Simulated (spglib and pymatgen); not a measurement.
An unreduced description of a crystal follows.

```cif
data_Os8Zr22
_chemical_formula_sum 'Os8 Zr22'
_space_group_name_H-M_alt 'P 1'
_space_group_IT_number 1
_cell_length_a 16.50869
_cell_length_b 9.53129
_cell_length_c 9.53129
_cell_angle_alpha 60.000
_cell_angle_beta 106.779
_cell_angle_gamma 150.000
loop_
_space_group_symop_operation_xyz
  'x, y, z'
loop_
_atom_site_label
_atom_site_type_symbol
_atom_site_fract_x
_atom_site_fract_y
_atom_site_fract_z
_atom_site_occupancy
Os1 Os 0.84884 0.23293 0.89077 1
Os2 Os 0.84884 0.73293 0.39077 1
Os3 Os 0.84884 0.23293 0.39077 1
Os4 Os 0.84884 0.73293 0.89077 1
Os5 Os 0.34884 0.73293 0.39077 1
Os6 Os 0.34884 0.23293 0.39077 1
Os7 Os 0.34884 0.23293 0.89077 1
Os8 Os 0.34884 0.73293 0.89077 1
Zr1 Zr 0.99859 0.14918 0.00752 1
Zr2 Zr 0.68576 0.74369 0.22769 1
Zr3 Zr 0.46559 0.08318 0.54052 1
Zr4 Zr 0.01192 0.06985 0.55385 1
Zr5 Zr 0.33808 0.04833 0.22769 1
Zr6 Zr 0.64896 0.03305 0.59065 1
Zr7 Zr 0.46559 0.08318 0.00752 1
Zr8 Zr 0.23209 0.38268 0.24102 1
Zr9 Zr 0.46559 0.61618 0.00752 1
Zr10 Zr 0.64896 0.63329 0.59065 1
Zr11 Zr 0.68576 0.39601 0.22769 1
Zr12 Zr 0.23209 0.38268 0.77402 1
Zr13 Zr 0.69909 0.31668 0.77402 1
Zr14 Zr 0.68576 0.74369 0.88001 1
Zr15 Zr 0.04872 0.43281 0.59065 1
Zr16 Zr 0.35960 0.41753 0.55385 1
Zr17 Zr 0.04872 0.83257 0.19089 1
Zr18 Zr 0.01192 0.72217 0.55385 1
Zr19 Zr 0.01192 0.72217 0.90153 1
Zr20 Zr 0.64896 0.03305 0.19089 1
Zr21 Zr 0.04872 0.43281 0.19089 1
Zr22 Zr 0.23209 0.84968 0.77402 1
```

Q: Reduce this cell to its standard setting and name the space group.

A: Cubic, point group m-3m, Pearson symbol cF120; the primitive cell holds 30 atoms. Sites, in one of the equivalent choices of origin:

Space group Fm-3m (No. 225); a = b = c = 13.4793 Å, α = β = γ = 90.00°

```json
[
 {"atom": "Zr", "site": "24e", "symmetry": "4m.m", "x": "0.0000", "y": "0.0000", "z": "0.1999"},
 {"atom": "Zr", "site": "32f", "symmetry": ".3m", "x": "0.3832", "y": "0.3832", "z": "0.3832"},
 {"atom": "Zr", "site": "32f", "symmetry": ".3m", "x": "0.1631", "y": "0.1631", "z": "0.1631"},
 {"atom": "Os", "site": "4a", "symmetry": "m-3m", "x": "0.0000", "y": "0.0000", "z": "0.0000"},
 {"atom": "Os", "site": "4b", "symmetry": "m-3m", "x": "0.5000", "y": "0.5000", "z": "0.5000"},
 {"atom": "Os", "site": "24d", "symmetry": "m.mm", "x": "0.0000", "y": "0.2500", "z": "0.2500"}
]
```

Coordinates from mp-1193087 of the Materials Project (computed, not measured). By spglib and pymatgen, symprec 0.01 Å.
